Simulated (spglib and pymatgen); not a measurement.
A powder of ZrAg₂ is tetragonal.

Simulated powder pattern, Fe Kα, λ = 1.93735 Å (kinematic, ideal powder, no thermal factors, no anomalous dispersion; the 18 strongest lines at most, above 1 %, up to 2θ = 90°):

```tsv
2θ (°)	I/Imax (%)
24.83	1.8
45.49	66
50.02	100
66.29	22
80.34	6.3
87.45	43
```

Assign Miller indices and find the cell.

Centring I, a = 3.543 Å, b = 3.543 Å, c = 9.010 Å, α = 90.00°, β = 90.00°, γ = 90.00°. Lines: 24.83° (002), 45.49° (110), 50.02° (103), 66.29° (200), 80.34° (006), 87.45° (213). The structure behind the pattern has space group I4/mmm (No. 139); the lines alone need not fix it.

The structure is the DFT-relaxed one (GGA, GGA+U or r2SCAN) of Materials Project entry mp-1008601. Analysis: spglib and pymatgen, 0.01 Å.
